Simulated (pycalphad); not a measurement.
Computed with pycalphad from the COST 507 light-alloy database (1999), at 1 atm. The data set is of 1999 and partly superseded. Diffusion is slow at the low end, where real alloys seldom reach equilibrium.

Molar enthalpy of Ti-0.57Al (at.%) in equilibrium (SER reference):

| T (°C) | H (kJ/mol) | phases |
|---|---|---|
| 1827 | 76.76 | liquid |
| 1752 | 73.29 | liquid |
| 1677 | 69.83 | liquid |
| 1602 | 52.74 | bcc |
| 1527 | 50.02 | bcc |
| 1452 | 47.39 | bcc |
| 1377 | 44.83 | bcc |
| 1302 | 42.34 | bcc |
| 1227 | 39.92 | bcc |
| 1152 | 37.55 | bcc |
| 1077 | 35.24 | bcc |
| 1002 | 32.97 | bcc |
| 927 | 30.74 | bcc |
| 852 | 24.19 | hcp |
| 777 | 21.67 | hcp |
| 702 | 19.19 | hcp |
| 627 | 16.78 | hcp |
| 552 | 14.41 | hcp |
| 477 | 12.09 | hcp |
| 402 | 9.83 | hcp |
| 327 | 7.62 | hcp |
| 252 | 5.47 | hcp |

Cooling from 1677 °C to 1602 °C, across the freezing range, releases 17.1 kJ/mol, or 358 J/g. The slope is 46 J/(mol K) in the liquid and 36 J/(mol K) just below the solidus, where it includes any heat of precipitation. Liquidus 1670 °C, solidus 1670 °C. Changes were sought between steps of 75 K, so a narrower field can be missed.
